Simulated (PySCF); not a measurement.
Gas-phase reaction: 3 (CH₃)₂SiH₂ + C₃H₄ (cyclic) → 2 Si(CH₃)₄ + H₂CSiH₂

Method: PySCF energies plus ideal-gas RRHO corrections (1 bar). † marks an energy on the PBE0/def2-TZVP geometry and frequencies; other levels use their own. 6-31G* has spherical d functions here. All species are closed-shell singlets. B3LYP is the form with VWN-RPA correlation. H₂CSiH₂: computed as isolated molecules; such fragments, hydroxides, amides, oligomers or adducts are transient or little studied in the gas.

BLYP/def2-TZVP† gives ΔH°(298 K) = -214 kJ.

**Question.** What do M06-2X/def2-TZVP†, PBE0/def2-TZVP, B3LYP/6-31G* give?

**Answer.** M06-2X/def2-TZVP†: -238 kJ; PBE0/def2-TZVP: -240 kJ; B3LYP/6-31G*: -218 kJ. For scale, ΔH°(298 K) is -214 kJ at this level, -251 kJ at ωB97M-V/def2-TZVP†, and runs from -276 to -61 kJ over the 18 levels computed.
